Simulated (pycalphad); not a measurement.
**Effect of Zn content in Sn-Zn**

Source of the numbers: pycalphad with the COST 507 light-alloy database (1999); pressure 1 atm. The data set is of 1999 and partly superseded. Phase fractions are per mole of atoms.

```json
[
 {"alloy": "Sn-0.38Zn (at.%)", "liquidus (°C)": "231", "first solid": "BCT_A5", "solidus (°C)": "210", "phases at 77 °C": "BCT_A5 1.00, HCP_ZN under 0.01"},
 {"alloy": "Sn-0.76Zn (at.%)", "liquidus (°C)": "230", "first solid": "BCT_A5", "solidus (°C)": "199", "phases at 77 °C": "BCT_A5 0.99, HCP_ZN 0.01"},
 {"alloy": "Sn-1.53Zn (at.%)", "liquidus (°C)": "228", "first solid": "BCT_A5", "solidus (°C)": "199", "phases at 77 °C": "BCT_A5 0.99, HCP_ZN 0.01"},
 {"alloy": "Sn-3.06Zn (at.%)", "liquidus (°C)": "223", "first solid": "BCT_A5", "solidus (°C)": "199", "phases at 77 °C": "BCT_A5 0.97, HCP_ZN 0.03"},
 {"alloy": "Sn-4.59Zn (at.%)", "liquidus (°C)": "219", "first solid": "BCT_A5", "solidus (°C)": "199", "phases at 77 °C": "BCT_A5 0.96, HCP_ZN 0.04"},
 {"alloy": "Sn-6.12Zn (at.%)", "liquidus (°C)": "216", "first solid": "BCT_A5", "solidus (°C)": "199", "phases at 77 °C": "BCT_A5 0.94, HCP_ZN 0.06"}
]
```

HCP_ZN is hcp (Zn); BCT_A5 is bct (Sn).
